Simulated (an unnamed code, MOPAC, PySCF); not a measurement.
Spectroscopic constants of BeF+, closed-shell singlet (lowest of 2S+1 = 1, 3 at CCSD(T)/def2-TZVPP on PBE0 minima; our sources give no spin for the ground state, which may be another).

Constants: fifth-degree fit in 1/R to seven points, most abundant isotopes. In def2 and cc sets the state is the lowest found near the PBE0 minimum, followed along R. The singlet is held restricted. HF and MP2 rows in def2 and cc sets belong to the determinant that coupled cluster picked by its CCSD energy.

The values were computed with the unnamed code (Gaussian basis) for Hartree–Fock, density functionals and correlated methods; MOPAC for AM1, PM3, PM6, PM7 (differences of heats of formation); PySCF for 6-31G* rows.

```tsv
level	r_e (Å)	ω_e (cm⁻¹)	B_e (cm⁻¹)	α_e (cm⁻¹)
AM1	1.303	1245	1.63	0.0053
PM3	1.382	1398	1.44	0.0065
PM6	1.342	1613	1.53	0.013
PM7	1.301	1542	1.63	0.014
HF/6-31G*	1.317	1516	1.59	0.015
HF/aug-cc-pVTZ	1.301	1526	1.63	0.016
HF/aug-cc-pVQZ	1.300	1530	1.63	0.016
HF/aug-cc-pV5Z	1.299	1531	1.63	0.016
SVWN5/def2-TZVPP	1.323	1407	1.58	0.017
BP86/6-31G*	1.340	1415	1.54	0.015
r2SCAN/def2-TZVPP	1.326	1410	1.57	0.017
B97M-V/def2-TZVPP	1.319	1438	1.59	0.017
B3LYP/def2-TZVPP	1.323	1420	1.58	0.017
BHLYP/def2-TZVPP	1.310	1472	1.61	0.016
CAM-B3LYP/def2-TZVPP	1.319	1435	1.58	0.016
wB97X-V/def2-TZVPP	1.327	1417	1.57	0.016
wB97M-V/def2-TZVPP	1.325	1415	1.57	0.016
B2PLYP/def2-TZVPP	1.325	1417	1.57	0.017
MP2/6-31G*	1.337	1448	1.54	0.015
MP2/def2-TZVPP	1.329	1410	1.56	0.016
MP2/def2-QZVPP	1.323	1439	1.58	0.016
MP2/aug-cc-pV5Z	1.322	1441	1.58	0.016
SCS-MP2/aug-cc-pVTZ	1.325	1437	1.57	0.016
SCS-MP2/def2-TZVPP	1.328	1414	1.56	0.016
SCS-MP2/aug-cc-pVQZ	1.321	1447	1.58	0.016
SCS-MP2/def2-QZVPP	1.322	1443	1.58	0.016
CCSD/aug-cc-pVTZ	1.320	1456	1.58	0.016
CCSD(T)/aug-cc-pVTZ	1.324	1438	1.57	0.016
CCSD(T)/aug-cc-pVQZ	1.320	1450	1.58	0.016
CCSD(T)/CBS(aug-cc-pVQZ, aug-cc-pV5Z)	1.319	1452	1.59	0.016
```

Correlated levels freeze the inner cores; with def2 sets outer-core shells near the valence are correlated too. CBS: X⁻³ extrapolation of the correlation energy, Hartree–Fock from the larger set. Rows in 6-31G* carry no dispersion term and start afresh at each structure (6-31G* with six Cartesian d functions). MP2/6-31G* freezes PySCF's default core, which is smaller on s-block atoms. The state reached by AM1, PM3, PM6, PM7 isn't checked; PM7 holds dispersion and hydrogen-bond terms.

The unnamed code is a first-principles code.
